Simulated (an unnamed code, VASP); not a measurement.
# Sr2C: VASP beside the unnamed code

One calculation is typed for both programs; each brings its own data sets. How far apart do they land? The cell is generated by rule, not measured, and may not be a known phase. The cell is taken from a series of runs on this material, whose earlier steps may have relaxed, scaled, displaced or heated it; both programs get it as it stands.

Main program and level: unnamed code; plane waves, with VASP 6.6.1 beside it; PBE.

### Step 1. Set-up

The structure is cubic, space group Pn-3m (No. 224). The conventional cell has a = 5.991 Å, b = 5.991 Å, c = 5.991 Å, α = 90.00°, β = 90.00°, γ = 90.00°. Nearest to C lie 4 Sr at 2.59 Å. Nearest to Sr lie 2 C at 2.59 Å. Farther neighbours are not listed.

Structure file:

```xyz
6
Lattice="5.9912 0.0000 0.0000 0.0000 5.9912 0.0000 0.0000 0.0000 5.9912" Properties=species:S:1:pos:R:3 pbc="T T T"
C     0.0000    0.0000    0.0000
C     2.9956    2.9956    2.9956
Sr    1.4978    1.4978    1.4978
Sr    4.4934    4.4934    1.4978
Sr    4.4934    1.4978    4.4934
Sr    1.4978    4.4934    4.4934
```

### Step 2. VASP: relaxation of cell and atoms, PBE, pair 1

The relaxed volume is the usual yardstick between codes: in a stiff, nearly cubic crystal its relative difference is about their pressure difference at one cell divided by the bulk modulus.

Lines of VASP's logs that name or quote its potential files are left out.

The input, INCAR:

```
SYSTEM = Sr2C
PREC = Accurate
ENCUT = 600
EDIFF = 1E-07
NELM = 120
ISMEAR = 1
SIGMA = 0.15
LREAL = .FALSE.
ALGO = Normal
GGA = PE
NBANDS = 30
LORBIT = 11
LWAVE = .FALSE.
LCHARG = .FALSE.
ISIF = 3
IBRION = 2
NSW = 80
EDIFFG = -0.005
LASPH = .TRUE.
GGA_COMPAT = .FALSE.
NELMIN = 4
KPAR = 2
```

The input, POSCAR:

```
Sr2C
1.0
    5.9912350000      0.0000000000      0.0000000000
    0.0000000000      5.9912350000      0.0000000000
    0.0000000000      0.0000000000      5.9912350000
C Sr
2 4
Direct
    0.0000000000      0.0000000000      0.0000000000
    0.5000000835      0.5000000835      0.5000000835
    0.2500000417      0.2500000417      0.2500000417
    0.7500001252      0.7500001252      0.2500000417
    0.7500001252      0.2500000417      0.7500001252
    0.2500000417      0.7500001252      0.7500001252
```

The input, KPOINTS:

```
Automatic mesh
0
Gamma
6 6 6
0 0 0
```

Potentials, in the order of the species: C and Sr_sv (PBE family, release 64).

Started as:

```bash
$ mpirun -np 2 vasp_std
```

Numbers of over 12 decimals in the logs are rounded to 6 here.

The program printed:

```text
[banner, memory and clock lines left out]
running    2 mpi-ranks, on    1 nodes
 distrk:  each k-point on    1 cores,    2 groups
 distr:  one band on    1 cores,    1 groups

 POSCAR found type information on POSCAR C Sr
 POSCAR found :  2 types and       6 ions
 LDA part: xc-table for (Slater+PW92), standard interpolation
 POSCAR, INCAR and KPOINTS ok, starting setup
 FFT: planning ... GRIDC
 FFT: planning ... GRID_SOFT
 FFT: planning ... GRID
 WAVECAR not read
 entering main loop
       N       E                     dE             d eps       ncg     rms          rms(c)
DAV:   1     0.324343304080E+03    0.32434E+03   -0.23785E+04  1200   0.155E+03
DAV:   2     0.680234805172E+01   -0.31754E+03   -0.30430E+03  1368   0.329E+02
DAV:   3    -0.296330689958E+02   -0.36435E+02   -0.35688E+02  1908   0.825E+01
DAV:   4    -0.313248630114E+02   -0.16918E+01   -0.16868E+01  1632   0.195E+01
DAV:   5    -0.314593546497E+02   -0.13449E+00   -0.13447E+00  1746   0.408E+00    0.352E+01
DAV:   6    -0.237139531356E+02    0.77454E+01   -0.10085E+02  1414   0.247E+01    0.330E+01
DAV:   7    -0.199365972263E+02    0.37774E+01   -0.14286E+01  1404   0.109E+01    0.187E+01
DAV:   8    -0.197330048264E+02    0.20359E+00   -0.21221E+00  1368   0.654E+00    0.173E+00
DAV:   9    -0.197366841473E+02   -0.36793E-02   -0.10995E-01  1808   0.922E-01    0.917E-01
DAV:  10    -0.197372245527E+02   -0.54041E-03   -0.85590E-03  1596   0.365E-01    0.344E-01
DAV:  11    -0.197370430150E+02    0.18154E-03   -0.23898E-03  1572   0.173E-01    0.109E-01
DAV:  12    -0.197370481038E+02   -0.50888E-05   -0.86086E-04  1608   0.808E-02    0.538E-02
DAV:  13    -0.197370047743E+02    0.43330E-04   -0.12350E-04  1934   0.306E-02    0.972E-03
DAV:  14    -0.197370072584E+02   -0.24841E-05   -0.20921E-05  1672   0.152E-02    0.101E-02
DAV:  15    -0.197370063797E+02    0.87869E-06   -0.49456E-06  1374   0.572E-03    0.458E-03
DAV:  16    -0.197370064428E+02   -0.63084E-07   -0.36118E-07  1248   0.194E-03
   1 F= -.19737006E+02 E0= -.19737945E+02  d E =-.197370E+02
 curvature:   0.00 expect dE= 0.000E+00 dE for cont linesearch  0.000E+00
 trial: gam= 0.00000 g(F)=  0.369E-39 g(S)=  0.636E-03 ort = 0.000E+00 (trialstep = 0.100E+01)
 search vector abs. value=  0.636E-03
 bond charge predicted
       N       E                     dE             d eps       ncg     rms          rms(c)
DAV:   1    -0.197409257044E+02   -0.39193E-02   -0.98334E-02  1230   0.183E+00    0.431E-01
DAV:   2    -0.197387770008E+02    0.21487E-02   -0.13741E-02  1560   0.569E-01    0.239E-01
DAV:   3    -0.197376915732E+02    0.10854E-02   -0.33008E-03  1608   0.228E-01    0.200E-01
DAV:   4    -0.197372898021E+02    0.40177E-03   -0.18850E-03  1720   0.156E-01    0.168E-01
DAV:   5    -0.197373635208E+02   -0.73719E-04   -0.83116E-05  1624   0.361E-02    0.112E-01
DAV:   6    -0.197373518070E+02    0.11714E-04   -0.52919E-04  1712   0.867E-02    0.585E-02
DAV:   7    -0.197373602359E+02   -0.84290E-05   -0.28432E-05  1564   0.225E-02    0.109E-02
DAV:   8    -0.197373598115E+02    0.42449E-06   -0.15004E-06  1602   0.463E-03    0.580E-03
DAV:   9    -0.197373593285E+02    0.48293E-06   -0.95128E-08   890   0.227E-03    0.390E-03
DAV:  10    -0.197373595602E+02   -0.23172E-06   -0.29726E-08   834   0.799E-04    0.282E-03
DAV:  11    -0.197373597557E+02   -0.19543E-06   -0.22277E-08   798   0.691E-04    0.911E-04
DAV:  12    -0.197373598831E+02   -0.12745E-06   -0.16849E-08   786   0.592E-04    0.233E-04
DAV:  13    -0.197373598677E+02    0.15381E-07   -0.67665E-09   726   0.275E-04
   2 F= -.19737360E+02 E0= -.19738293E+02  d E =-.353425E-03
 trial-energy change:   -0.000353  1 .order   -0.000354   -0.000636   -0.000072
 step:   1.1272(harm=  1.1272)  dis= 0.00000  next Energy=   -19.737365 (dE=-0.358E-03)
 reached required accuracy - stopping structural energy minimisation
```

OUTCAR, selected parts (step 2):

```text
ion  position               nearest neighbor table
   1  0.000  0.000  0.000-   5 2.59   6 2.59   4 2.59   3 2.59
   2  0.500  0.500  0.500-   4 2.59   5 2.59   6 2.59   3 2.59
   3  0.250  0.250  0.250-   1 2.59   2 2.59   4 4.24   5 4.24   6 4.24   6 4.24   4 4.24   5 4.24
                             4 4.24   6 4.24   5 4.24   4 4.24   5 4.24   6 4.24
   4  0.750  0.750  0.250-   1 2.59   2 2.59   3 4.24   5 4.24   6 4.24   6 4.24   5 4.24   3 4.24
                             5 4.24   3 4.24   6 4.24   5 4.24   6 4.24   3 4.24
   5  0.750  0.250  0.750-   1 2.59   2 2.59   3 4.24   4 4.24   6 4.24   6 4.24   4 4.24   3 4.24
                             4 4.24   3 4.24   6 4.24   4 4.24   6 4.24   3 4.24
   6  0.250  0.750  0.750-   1 2.59   2 2.59   3 4.24   4 4.24   5 4.24   5 4.24   4 4.24   3 4.24
                             4 4.24   3 4.24   5 4.24   5 4.24   4 4.24   3 4.24

  LATTYP: Found a simple cubic cell.
 ALAT       =     5.9912350000

 Subroutine GETGRP returns: Found 48 space group operations
 (whereof 24 operations were pure point group operations)

The static configuration has the point symmetry T_d .
 The point group associated with its full space group is O_h .

 Found     20 irreducible k-points:

   k-points           NKPTS =     20   k-points in BZ     NKDIM =     20   number of bands    NBANDS=     30

   dimension x,y,z NGX =    48 NGY =   48 NGZ =   48
   dimension x,y,z NGXF=    96 NGYF=   96 NGZF=   96

   ENCUT  =  600.0 eV  44.10 Ry    6.64 a.u.  11.97 11.97 11.97*2*pi/ulx,y,z

   NELECT =      48.0000    total number of electrons

 k-points in reciprocal lattice and weights: Automatic mesh
   0.00000000  0.00000000  0.00000000       0.005
   0.16666667  0.00000000  0.00000000       0.028
   0.33333333  0.00000000  0.00000000       0.028
   0.50000000  0.00000000  0.00000000       0.014
   0.16666667  0.16666667  0.00000000       0.056
   0.33333333  0.16666667  0.00000000       0.111
   0.50000000  0.16666667  0.00000000       0.056
   0.33333333  0.33333333  0.00000000       0.056
   0.50000000  0.33333333  0.00000000       0.056
[...]
0.50000000  0.50000000  0.33333333       0.028
   0.50000000  0.50000000  0.50000000       0.005

 average (electrostatic) potential at core
       1 -52.4960       2 -52.4960       3 -39.8805       4 -39.8805       5 -39.8805
       6 -39.8805

 E-fermi :   1.5128

 k-point     1 :       0.0000    0.0000    0.0000
  band No.  band energies     occupation
    ...
     18      -5.7870      2.00000
     19      -0.4349      2.00000
     20      -0.1532      2.00000
     21      -0.1532      2.00000
     22      -0.1532      2.00000
     23       2.0107     -0.00003
     24       2.0107     -0.00003
     25       2.0107     -0.00003
     26       2.4674     -0.00000
     27       2.4674     -0.00000
    ...

 k-point     2 :       0.1667    0.0000    0.0000
  band No.  band energies     occupation
    ...
     18      -5.8773      2.00000
     19      -0.3510      2.00000
     20      -0.0961      2.00000
     21      -0.0413      2.00000
     22      -0.0413      2.00000
     23       1.7621     -0.04046
     24       1.7621     -0.04046
     25       1.8096     -0.01712
     26       2.5029     -0.00000
     27       2.6278     -0.00000
    ...

 k-point     3 :       0.3333    0.0000    0.0000
  band No.  band energies     occupation
    ...
     20       0.0156      2.00000
     21       0.2737      2.00000
     22       0.2737      2.00000
     23       1.2767      2.04852
     24       1.2767      2.04852
     25       1.6268      0.04184
     26       2.0926     -0.00000
     27       2.6081     -0.00000
     28       2.9692     -0.00000
     29       3.2582     -0.00000
    ...

  Total        0.0183165      0.0183165      0.0183165      0.0000000     -0.0000000      0.0000000
  in kB        0.1359262      0.1359262      0.1359262      0.0000000     -0.0000000      0.0000000
  external PRESSURE =       0.1359262 kB  Pullay stress =       0.0000000 kB

  energy-cutoff  :      600.00
  volume of cell :      215.90
      direct lattice vectors                 reciprocal lattice vectors
     5.999056345  0.000000000  0.000000000     0.166692883  0.000000000 -0.000000000
     0.000000000  5.999056345  0.000000000    -0.000000000  0.166692883  0.000000000
     0.000000000  0.000000000  5.999056345    -0.000000000 -0.000000000  0.166692883

 POSITION                                       TOTAL-FORCE (eV/Angst)
 -----------------------------------------------------------------------------------
      0.00000      5.99906      0.00000         0.000000     -0.000000      0.000000
      2.99953      2.99953      2.99953         0.000000     -0.000000      0.000000
      1.49976      1.49976      1.49976         0.000000     -0.000000      0.000000
      4.49929      4.49929      1.49976        -0.000000      0.000000      0.000000
      4.49929      1.49976      4.49929        -0.000000     -0.000000     -0.000000
      1.49976      4.49929      4.49929         0.000000      0.000000     -0.000000
 -----------------------------------------------------------------------------------
    total drift:                               -0.001677     -0.001677     -0.001677

  FREE ENERGIE OF THE ION-ELECTRON SYSTEM (eV)
  ---------------------------------------------------
  free  energy   TOTEN  =       -19.7373598677 eV

  energy  without entropy=      -19.7401590150  energy(sigma->0) =      -19.73829292

 reached required accuracy - stopping structural energy minimisation

 total charge
# of ion       s       p       d       tot
------------------------------------------
    1        0.939   1.236   0.000   2.174
    2        0.939   1.236   0.000   2.174
    3        2.037   5.762   0.208   8.008
    4        2.037   5.762   0.208   8.008
    5        2.037   5.762   0.208   8.008
    6        2.037   5.762   0.208   8.008
--------------------------------------------------
tot         10.027  25.520   0.834  36.381

[... 3 further parts left out ...]
```

CONTCAR:

```
Sr2C
   1.00000000000000
     5.9990563454852941    0.0000000000000000    0.0000000000000000
     0.0000000000000000    5.9990563454852941    0.0000000000000000
     0.0000000000000000    0.0000000000000000    5.9990563454852941
  C               Sr
     2     4
Direct
     0.0000000000000000    1.0000000000000000    0.0000000000000000
     0.5000000834999980    0.5000000834999980    0.5000000834999980
     0.2500000416999981    0.2500000416999981    0.2500000416999981
     0.7500001252000033    0.7500001252000033    0.2500000416999981
     0.7500001252000033    0.2500000416999981    0.7500001252000033
     0.2500000416999981    0.7500001252000033    0.7500001252000033
```

(Continued in part 2 of 3.)

[Lines on the potential files, build, host, timing and source positions are cut from VASP's logs without a mark.]

[Logs are printed without paths, hosts, clocks, repeated set-up lines and the standing remarks that a program may print on its own settings, such as how far it seeks lower states.]

[Hosts, paths, dates, database ids (printed as entryN), source tags and the programs' standing remarks are cut or masked in the printed files.]

[VASP runs that did not converge can be left out without a line of their own.]
